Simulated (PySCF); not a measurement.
The same groups moved round the core (quinoline fluoro+boryl). All species are isolated molecules in the gas phase. One relaxed conformer stands for each flexible species; it need not be the lowest. Strings in code marks are SMILES.

The HOMO from two functionals at the same geometries (B3LYP-D3(BJ)/def2-SVP), both in PySCF: PBE-D3(BJ)/def2-TZVP and B3LYP-D3(BJ)/def2-TZVP. B3LYP has the VWN-RPA correlation part, as in Gaussian. 

```csv
species,PBE-D3(BJ)/def2-TZVP (eV),B3LYP-D3(BJ)/def2-TZVP (eV)
`Bc1c(F)ccc2cccnc12`,-5.91,-7.00
`c1c2ncccc2c(B)c(F)c1`,-6.12,-7.02
`Bc1c(F)cnc2ccccc12`,-6.19,-6.87
`Bc1cc(F)c2ncccc2c1`,-6.11,-6.81
`Bc1cc(F)cc2cccnc12`,-5.95,-6.97
`c1c(cc(B)c2cccnc12)F`,-6.14,-7.03
`Bc1cc(F)nc2ccccc12`,-6.25,-6.93
`c12cc(B)c(nc2cccc1)F`,-6.31,-7.01
`Bc1cc2cccnc2cc1F`,-6.20,-6.91
`c1nc2c(ccc(c2cc1)F)B`,-6.00,-6.93
```

Over these rows, drawn at random from the members with no instability flagged (it was tested for open shells, ions and some series alone), PBE minus B3LYP-D3(BJ): mean +0.83 eV, from +0.68 eV to +1.09 eV.
